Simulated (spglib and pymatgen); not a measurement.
## LaNi4B: one structure

A powder of LaNi$_{4}$B is hexagonal.

Simulated powder pattern, Cu Kα, λ = 1.54184 Å (kinematic, ideal powder, no thermal factors, no anomalous dispersion; the 18 strongest lines at most, above 1 %, up to 2θ = 90°):

```
2θ (°)  I/Imax (%)
------  ----------
32.92           78
35.37           28
37.76           13
38.99           14
41.08           78
43.19           11
44.24          100
44.30          8.6
52.84           12
57.92          8.2
61.95           25
65.20           14
69.03           13
69.69           24
74.84           23
82.24         10.0
84.20           11
89.12          8.0
```

Task: Assign Miller indices and find the cell.

Result: Centring P, a = b = 5.0748 Å, c = 6.9301 Å, α = β = 90.00°, γ = 120.00°. Lines: 32.92° (1 0 -1 2), 35.37° (1 1 -2 0), 37.76° (1 1 -2 1), 38.99° (0003), 41.08° (2 0 -2 0), 43.19° (2 0 -2 1), 44.24° (1 1 -2 2), 44.30° (1 0 -1 3), 52.84° (0004), 57.92° (2 0 -2 3), 61.95° (2 1 -3 2), 65.20° (1 1 -2 4), 69.03° (2 0 -2 4), 69.69° (3 0 -3 2), 74.84° (2 2 -4 0), 82.24° (2 0 -2 5), 84.20° (3 1 -4 2), 89.12° (4 0 -4 0). The structure behind the pattern has space group P6/mmm (No. 191); the lines alone need not fix it.

Structure: Materials Project mp-4634, relaxed with DFT. (spglib and pymatgen; tolerance 0.01 Å.)
